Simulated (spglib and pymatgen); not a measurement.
Space group Pnma (No. 62); a = 6.5191 Å, b = 4.0675 Å, c = 7.2206 Å, α = β = γ = 90.00°

```
atom  site  symmetry       x       y       z
----  ----  --------  ------  ------  ------
Sc      4c       .m.  0.0074  0.2500  0.3096
Si      4c       .m.  0.2121  0.7500  0.1139
Rh      4c       .m.  0.1562  0.2500  0.9368
```

### Question
Do the factor-group analysis of the Γ-point phonons.

### Answer
Point group mmm, 12 atoms in the primitive cell, 36 modes. Γ = 6Ag + 3B1g + 6B2g + 3B3g + 3Au + 6B1u + 3B2u + 6B3u. Acoustic: B1u + B2u + B3u. IR active: 5B1u + 2B2u + 5B3u. Raman active: 6Ag + 3B1g + 6B2g + 3B3g. Silent: 3Au. (Labels as in phonopy's character tables, standard setting.)

The structure is the DFT-relaxed one (GGA, GGA+U or r2SCAN) of Materials Project entry mp-20492. Analysis: spglib and pymatgen, 0.01 Å.
